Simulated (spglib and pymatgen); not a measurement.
An unreduced description of a crystal follows.

```xyz
18
Lattice="3.2373 3.8328 -0.8742 -0.1239 8.9602 -4.4808 0.1054 6.2988 2.5602" Properties=species:S:1:pos:R:3 pbc="T T T"
Al     2.9108     9.9563    -3.9160
Al     1.3540     3.5598    -1.2385
H      1.1002     7.6074     1.9239
H      1.7133     5.8110    -1.8406
Li     0.2396    10.9275    -3.0180
Li     2.4500    11.4511    -1.3796
O      1.2739    11.4323     0.2439
O      0.0752     5.9934     1.6270
O      2.3587    14.6986    -2.1495
O      1.8191     4.7309     0.2168
O      2.7382     7.4250    -1.5437
O      1.8614     9.7091    -2.2979
O      0.8282    12.6695    -2.0996
O      1.4157    10.9463    -4.6414
O      0.3309     7.6800    -2.2481
O      0.9944     8.6875    -0.1336
P      1.1667    14.0002    -2.8402
P      1.5229     8.3784    -1.5574
```

Reduce this cell to its standard setting and name the space group.

Triclinic, point group -1, Pearson symbol aP18; the primitive cell holds 18 atoms. Sites, in one of the equivalent choices of origin:

Space group P-1 (No. 2); a = 5.0926 Å, b = 5.2617 Å, c = 7.1130 Å, α = 106.75°, β = 109.22°, γ = 97.91°

| atom | site | symmetry | x | y | z |
|---|---|---|---|---|---|
| Li | 2i | 1 | 0.7500 | 0.3940 | 0.3132 |
| Al | 1a | -1 | 0.0000 | 0.0000 | 0.0000 |
| Al | 1b | -1 | 0.0000 | 0.0000 | 0.5000 |
| H | 2i | 1 | 0.3378 | 0.0708 | 0.8475 |
| P | 2i | 1 | 0.3272 | 0.6431 | 0.2652 |
| O | 2i | 1 | 0.3025 | 0.3343 | 0.1585 |
| O | 2i | 1 | 0.3551 | 0.2402 | 0.5774 |
| O | 2i | 1 | 0.1254 | 0.6764 | 0.3899 |
| O | 2i | 1 | 0.2639 | 0.7925 | 0.1038 |
| O | 2i | 1 | 0.8640 | 0.0423 | 0.2256 |

Structure: Materials Project mp-644409, relaxed with DFT. Analysis: spglib and pymatgen, 0.01 Å.
